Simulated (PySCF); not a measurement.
Gas-phase reaction: GeHCl3 + GeO + 2 Cl2 = 2 GeCl3 + HOCl

Method: PySCF energies (xtb for GFN2) plus ideal-gas RRHO corrections (1 bar). † marks an energy on the PBE0/def2-TZVP geometry and frequencies; other levels use their own. Open shells (unrestricted): GeCl3 (multiplicity 2); the rest are closed-shell singlets. GFN2 has no spin-polarisation term. Ge: all electrons, no relativistic terms. GeCl3: computed as isolated molecules; such fragments, hydroxides, amides, oligomers or adducts are transient or little studied in the gas. The harmonic model lacks anharmonicity and excited electronic states, which grow with temperature; levels with a mode under 35 cm⁻¹ are left out.

ΔH° and ΔS° at 298 K: GFN2-xTB -131 kJ, -77 J/K; M06-2X/def2-TZVP† -236 kJ, -91 J/K; PBE/def2-SVP -213 kJ, -87 J/K.

Q: With the heat capacities included, give log10 K (1 bar) at 500, 800, 1000, 1200, 1400 K from GFN2-xTB, M06-2X/def2-TZVP†, PBE/def2-SVP.

A: 
```tsv
T (K)	GFN2-xTB	M06-2X/def2-TZVP†	PBE/def2-SVP
500	9.7	20.0	17.7
800	4.6	10.8	9.4
1000	3.0	7.7	6.7
1200	1.8	5.7	4.9
1400	1.0	4.3	3.6
```
